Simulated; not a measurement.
Molecule: sum formula SiClF3, charge 0, multiplicity 1. SMILES: F[Si](F)(Cl)F
Coordinates optimised at B3LYP-D3(BJ)/def2-TZVP:
```xyz
5

Si    -0.3309    -0.0011     0.0428
F     -0.9308     1.4154    -0.2804
F     -1.0035    -1.0564    -0.9085
F     -0.6909    -0.3680     1.5282
Cl     1.6623     0.0057    -0.2148
```

Property: atomisation energy (electronic, to ground-state atoms); the coupled-cluster value holds the core correlation from cc-pwCVTZ, in kcal/mol. Valence correlation only, unless marked. UHF or UKS for open shells. Spin-orbit coupling is left out. Non-relativistic. CBS marks a two-point X^-3 extrapolation of the correlation energy; Hartree-Fock from the larger set (for Q and 5 zeta extrapolated as (X+1)exp(-9√X)).

Level to compare with: CCSD(T)/CBS(cc-pV(Q+d)Z,cc-pV(5+d)Z) plus the core term, 530.4 kcal/mol. It is a level with limits of its own, and the differences hold the functionals' basis error too.

Problem. Rank these functionals by how close they come to CCSD(T)/CBS(cc-pV(Q+d)Z,cc-pV(5+d)Z), closest first: SVWN5/def2-TZVPD; B3LYP/def2-TZVPD; r2SCAN/def2-TZVPD; CAM-B3LYP/def2-TZVPD.

Solution. r2SCAN/def2-TZVPD (meta-GGA, 523.1 kcal/mol, difference -7.3), CAM-B3LYP/def2-TZVPD (range-separated hybrid, 517.2 kcal/mol, difference -13.2), B3LYP/def2-TZVPD (global hybrid, 506.7 kcal/mol, difference -23.7), SVWN5/def2-TZVPD (LDA, 600.1 kcal/mol, difference 69.7)
